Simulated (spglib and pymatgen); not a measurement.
Space group Pnma (No. 62); a = 5.301 Å, b = 3.113 Å, c = 5.997 Å, α = 90.00°, β = 90.00°, γ = 90.00°

```csv
atom,site,symmetry,x,y,z
Mg,4c,.m.,0.2485,0.2500,0.1033
H,4c,.m.,0.0226,0.7500,0.3331
H,4c,.m.,0.3609,0.2500,0.4253
```

Question: Decompose the zone-centre vibrations into irreducible representations and say which are IR or Raman active.

Answer: Point group mmm, 12 atoms in the primitive cell, 36 modes. Γ = 6Ag + 3B1g + 6B2g + 3B3g + 3Au + 6B1u + 3B2u + 6B3u. Acoustic: B1u + B2u + B3u. IR active: 5B1u + 2B2u + 5B3u. Raman active: 6Ag + 3B1g + 6B2g + 3B3g. Silent: 3Au. (Labels as in phonopy's character tables, standard setting.)

Question: State what symmetry allows for the dielectric, piezoelectric and elastic tensors.

Answer: 
| Property | Value |
|---|---|
| Point group | mmm |
| Centre of inversion | yes |
| Chiral (Sohncke) group | no |
| Spontaneous polarisation | forbidden |
| Dielectric tensor | 3 independent; non-zero ε11, ε22, ε33 |
| Piezoelectric tensor | all zero |
| Elastic tensor | 9 independent; non-zero C11, C12, C13, C22, C23, C33, C44, C55, C66 |

(Cartesian frame: a along x, b in the xy plane; Voigt indices.)

Coordinates from mp-23712 of the Materials Project (computed, not measured). (spglib and pymatgen; tolerance 0.01 Å.)
